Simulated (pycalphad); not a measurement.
**Phase fractions of Al-2.26Ti (at.%)**

Computed with pycalphad from the COST 507 light-alloy database (1999), at 1 atm. The database dates from 1999; later assessments differ in places, in temperatures and in the compounds included. Phase fractions are per mole of atoms. Kinetics are ignored, which matters at the lower temperatures.

```
T (°C)  LIQUID  AL3M_D022  FCC_A1
------  ------  ---------  ------
1052     1.000          -       -
977      0.961      0.039       -
902      0.938      0.062       -
827          ?          ?       -
752      0.917      0.083       -
677      0.913      0.087       -
602          -      0.071   0.929
527          -      0.078   0.922
452          -      0.084   0.916
377          -          ?       ?
302          -      0.089   0.911
227          -      0.090   0.910
```

Question: Complete the blanks.

Answer: 
- 827, LIQUID: 0.924
- 827, AL3M_D022: 0.076
- 377, AL3M_D022: 0.087
- 377, FCC_A1: 0.913

Database names, with the compositions (at.%) that they take in these runs: AL3M_D022: Al 75 Ti 25. FCC_A1 is fcc.
